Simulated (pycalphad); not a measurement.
CALPHAD calculation (pycalphad, COST 507 light-alloy database (1999)), 1 atm. These are 1990s assessments: newer ones move some temperatures and phases. Phase fractions are per mole of atoms. Kinetics are ignored, which matters at the lower temperatures.

Give the equilibrium state of Zn-0.29Cu (at.%) at 325 K.


```
T = 325.00 K, P = 101325 Pa, N = 1 mol of atoms
G = -13658 J/mol, H = 619 J/mol, S = 43.93 J/(mol K)  (SER reference)
chemical potentials (J/mol): Zn -13563, Cu -46242
phase             fraction      x(Zn)      x(Cu)
HCP_ZN              0.9887     0.9988     0.0012
HCP_A3              0.0113     0.8471     0.1529
```

HCP_A3 is hcp; HCP_ZN is hcp (Zn). In Cu-Zn the hcp model also describes the ε phase near CuZn₄.
